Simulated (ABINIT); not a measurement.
A self-consistent single point of NiSi2 (I4mm, 3 atoms in the cell) with ABINIT.

Computed with PBE, PAW (JTH v2.0 PBE PAW) (plane waves; ABINIT 10.0.3).

```
NiSi2
1.0
    0.00000     2.69688     2.69688
    2.69688     0.00000     2.69688
    2.69688     2.69688     0.00000
Si Ni
2 1
Direct
  0.25000   0.25000   0.25000
  0.75000   0.75000   0.75000
  0.00927   0.00927   0.99073
```

Reference input (self-consistent single point, DFT, PBE, plane waves, PAW (JTH v2.0 PBE PAW)): pseudos = [Si.GGA_PBE-JTH.xml, Ni.GGA_PBE-JTH.xml]; ecut = 30 Ha; pawecutdg = 60 Ha; pawxcdev = 0; ixc = 11; occopt = 7; tsmear = 0.00367493 Ha; ngkpt = 5 5 5; nshiftk = 1; shiftk = 0 0 0; potentials = JTH v2.0 PBE PAW; nband = 18. This run's input differs from it in these lines:

```diff
@@ -20,7 +20,7 @@
 ixc 11
-occopt 7
-tsmear 0.00367493
+occopt 6
+tsmear 0.03674932
 nband 18
 kptopt 1
-ngkpt 5 5 5
+ngkpt 8 8 8
 nshiftk 1
```

Log, with long lists cut:

```
--- !BeginCycle
solver: {iscf: 17, nstep: 50, nline: 4, wfoptalg: 10, }
tolerances: {tolvrs: 1.00E-11, }
...

     iter   Etot(hartree)      deltaE(h)  residm     nres2
 ETOT  1  -175.87386560230    -1.759E+02 6.642E+00 3.776E+01
 ETOT  2  -178.97757252265    -3.104E+00 2.456E-01 1.119E+02
 ETOT  3  -178.89361005344     8.396E-02 5.812E-02 4.234E+01
 ETOT  4  -178.87576585705     1.784E-02 1.988E-02 6.543E+00
 ETOT  5  -178.86949324149     6.273E-03 1.938E-02 1.724E+00
   [... 23 lines left out ...]
 ETOT 29  -178.86946812029    -5.838E-11 2.549E-05 4.213E-10
 ETOT 30  -178.86946812032    -2.342E-11 5.103E-06 1.419E-09
 ETOT 31  -178.86946812033    -1.307E-11 1.724E-05 7.072E-11
 ETOT 32  -178.86946812034    -6.082E-12 3.863E-06 1.154E-12
 At SCF step   32       nres2   =  1.15E-12 < tolvrs=  1.00E-11 =>converged.

 Cartesian components of stress tensor (hartree/bohr^3)
  sigma(1 1)= -3.14201972E-05  sigma(3 2)=  0.00000000E+00
  sigma(2 2)= -3.14201972E-05  sigma(3 1)=  0.00000000E+00
  sigma(3 3)= -2.59663523E-05  sigma(2 1)=  0.00000000E+00

 ----iterations are completed or convergence reached----

 reduced coordinates (array xred) for    3 atoms
       0.250000000000      0.250000000000      0.250000000000
       0.750000000000      0.750000000000      0.750000000000
       0.009270000000      0.009270000000      0.990730000000
 cartesian forces (eV/Angstrom) at end:
    1     -0.00000000000000     0.00000000000000     0.26162660324578
    2      0.00000000000000    -0.00000000000000     0.26162660324578
   [... lines left out ...]
 Fermi (or HOMO) energy (eV) =  10.56978   Average Vxc (eV)= -11.68990
   [... lines left out ...]
'-kT*entropy'       :  1.44065077381608E-03
total_energy        : -1.78869468168278E+02
total_energy_eV     : -4.86728575916106E+03
...

-Cartesian components of stress tensor (GPa)         [Pressure=  8.7093E-01 GPa]
- sigma(1 1)= -9.24413960E-01  sigma(3 2)=  0.00000000E+00
- sigma(2 2)= -9.24413960E-01  sigma(3 1)=  0.00000000E+00
- sigma(3 3)= -7.63956330E-01  sigma(2 1)=  0.00000000E+00

 Calculation completed.
```

The run converged in 32 iterations. Against the reference run the free energy drops by 11.3 meV/atom, the pressure goes from 1.65 to 0.87 GPa and the largest force goes from 0.541 to 0.523 eV/Å.

The starting cell has typed, rounded lattice constants, without a prior relaxation at this level. Its lattice was rescaled by up to half a per cent. One atom was moved a little off its site on purpose. Spin polarisation is off.

Cost on one core of a shared machine: roughly 2 min.
